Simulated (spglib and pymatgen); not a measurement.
Space group P4₂/mnm (No. 136); a = b = 5.828 Å, c = 10.368 Å, α = β = γ = 90.00°

```
atom  site  symmetry       x       y       z
----  ----  --------  ------  ------  ------
Nd      8j       ..m  0.3027  0.3027  0.3444
Mo      4f      m.2m  0.3244  0.3244  0.0000
C       4c     2/m..  0.0000  0.5000  0.0000
C       4e      2.mm  0.0000  0.0000  0.3569
```

### Question
How many optical modes are there at Γ, of which symmetry, and which show in IR and Raman spectra?

### Answer
Point group 4/mmm, 20 atoms in the primitive cell, 60 modes. Γ = 4A1g + 2A2g + 2B1g + 4B2g + 6Eg + 2A1u + 5A2u + 5B1u + 2B2u + 11Eu. Acoustic: A2u + Eu. IR active: 4A2u + 10Eu. Raman active: 4A1g + 2B1g + 4B2g + 6Eg. Silent: 2A2g + 2A1u + 5B1u + 2B2u. (Labels as in phonopy's character tables, standard setting.)

Coordinates from mp-603912 of the Materials Project (computed, not measured). (spglib and pymatgen; tolerance 0.01 Å.)
